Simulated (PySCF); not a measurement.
Gas-phase reaction: 3 C2F6 ⇌ 2 CF + 4 CF4

Computed with PySCF and rigid-rotor harmonic-oscillator thermochemistry at 1 bar. † marks an energy on the PBE0/def2-TZVP geometry and frequencies; other levels use their own. Open shells (unrestricted): CF (multiplicity 2, electronic degeneracy 4); the rest are closed-shell singlets. Spin-orbit splitting is ignored; it lowers the true energy and changes the entropy of CF. B3LYP is the form with VWN-RPA correlation. The harmonic model lacks anharmonicity and excited electronic states, which grow with temperature; levels with a mode under 35 cm⁻¹ are left out. Internal rotation in C2F6 is treated as a harmonic vibration of one conformer, which makes the entropy rough.

ΔH° and ΔS° at 298 K: B3LYP/def2-TZVP† 737 kJ, 477 J/K; BLYP/def2-TZVP† 712 kJ, 477 J/K; HF/def2-TZVP† 550 kJ, 477 J/K; PBE/def2-SVP 840 kJ, 468 J/K; PBE0/def2-SVP† 830 kJ, 477 J/K.

With the heat capacities included, give log10 K (1 bar) at 600, 1200, 1400, 1800, 2000 K from B3LYP/def2-TZVP†, BLYP/def2-TZVP†, HF/def2-TZVP†, PBE/def2-SVP, PBE0/def2-SVP†.


```tsv
T (K)	B3LYP/def2-TZVP†	BLYP/def2-TZVP†	HF/def2-TZVP†	PBE/def2-SVP	PBE0/def2-SVP†
600	-39.4	-37.3	-23.2	-48.9	-47.5
1200	-7.9	-6.9	0.2	-12.9	-12.0
1400	-3.5	-2.6	3.4	-7.9	-7.0
1800	2.2	3.0	7.7	-1.3	-0.5
2000	4.2	4.9	9.1	1.0	1.8
```
